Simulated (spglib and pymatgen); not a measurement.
## Ti4S8Cl6O in C2/c

Space group C2/c (No. 15); a = 9.6597 Å, b = 17.1155 Å, c = 13.3867 Å, α = γ = 90.00°, β = 107.42°

```tsv
atom	site	symmetry	x	y	z
Ti	8f	1	0.0507	0.1846	0.1488
Ti	8f	1	0.1715	0.0360	0.2868
S	8f	1	0.2050	0.0710	0.1208
S	8f	1	0.0107	0.0584	0.6761
S	8f	1	0.3006	0.1511	0.2340
S	8f	1	0.1086	0.2790	0.2892
Cl	8f	1	0.1766	0.1089	0.4536
Cl	8f	1	0.0552	0.2538	0.0087
Cl	8f	1	0.1290	0.4675	0.1381
O	4e	2	0.0000	0.1103	0.2500
```

Question: Do the factor-group analysis of the Γ-point phonons.

Answer: Point group 2/m, 38 atoms in the primitive cell, 114 modes. Γ = 28Ag + 29Bg + 28Au + 29Bu. Acoustic: Au + 2Bu. IR active: 27Au + 27Bu. Raman active: 28Ag + 29Bg. Silent: none. (Labels as in phonopy's character tables, standard setting.)

Question: Which tensor components does the point group allow?

Answer: 
| Property | Value |
|---|---|
| Point group | 2/m |
| Centre of inversion | yes |
| Chiral (Sohncke) group | no |
| Spontaneous polarisation | forbidden |
| Dielectric tensor | 4 independent; non-zero ε11, ε22, ε33, ε13 |
| Piezoelectric tensor | all zero |
| Elastic tensor | 13 independent; non-zero C11, C12, C13, C15, C22, C23, C25, C33, C35, C44, C46, C55, C66 |

(Cartesian frame: b along y, a along x; Voigt indices.)

Coordinates from mp-558135 of the Materials Project (computed, not measured). Worked out with spglib and pymatgen to 0.01 Å.
